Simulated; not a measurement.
DFT, PBE, plane waves, the program's default PAW files, spin-polarised: LaCoN3, atoms displaced (from the phase in space group 12, mp-989643) (N6Co2La2), 10 atoms, spin-polarised from a ferromagnetic start (3 μB on Co), ending non-magnetic. Basis and mesh were picked for this test and aren't claimed converged.

| Property | Value |
|---|---|
| cell | 5.73, 5.73, 7.45 Å; 102.4, 102.4, 41.3° |
| distance to the nearest atom | 1.19 to 2.44 Å |
| task | md |
| k mesh | 4×4×2 |
| hamiltonian.xc | pbe |
| kind of files | paw |
| scf.occupations.method | fermi_dirac |
| scf.occupations.width | 0.05 eV |
| output.forces | true |
| magnetization.spin_polarized | true |
| md.timestep | 1 fs |
| md.n_steps | 12 |
| md.ensemble | nve |
| md.temperature | 1000 K |
| md.initial_velocities | maxwell_boltzmann |
| md.seed | 7 |
| binding of workers (--pin) | off |
| k-point pools (--kpoint-pools) | 1 |
| memory maximum (--max-ram) | 8GiB |
| accuracy | medium (default) |
| basis.precision | auto (default) |
| basis.xc_grid | 2 (default) |
| scf.eigensolver.kind | auto (default) |
| scf.mixing.algorithm | auto (default) |
| scf.mixing.preconditioner | auto (default) |
| scf.convergence.dr2_threshold | 1e-08 (default) |
| scf.lower_state_search | light (default) |
| k-points after symmetry (for each spin) | 20 |
| bands at the start | 56 |
| electrons | 86 |
| plane waves at Γ | 3069 |
| cutoff (eV) | 420 |
| FFT grid | 40×40×50 |
| symmetry operations | 1 |

One run each.

All on 4 threads. The settings tried:
- md.density_extrapolation = none
- md.density_extrapolation = second_order
- md.density_extrapolation = transplant
- md.density_extrapolation = not set

Problem. Name the extremes by SCF iterations (all cycles of the run, searches included): fewest, most, and any that don't converge.

Solution. Fewest SCF iterations (all cycles of the run, searches included): md.density_extrapolation = second_order (114). Most among those that reach the base run's result: md.density_extrapolation = none (209). All converged.

```csv
setting,"SCF iterations (all cycles of the run, searches included)",applications of H to a band,end
md.density_extrapolation = second_order,114,578783,converged
md.density_extrapolation = not set,138,659735,converged
md.density_extrapolation = transplant,163,766495,converged
md.density_extrapolation = none,209,866907,converged
```

4 planned settings were not run, for want of time.

Keys are those of the program.
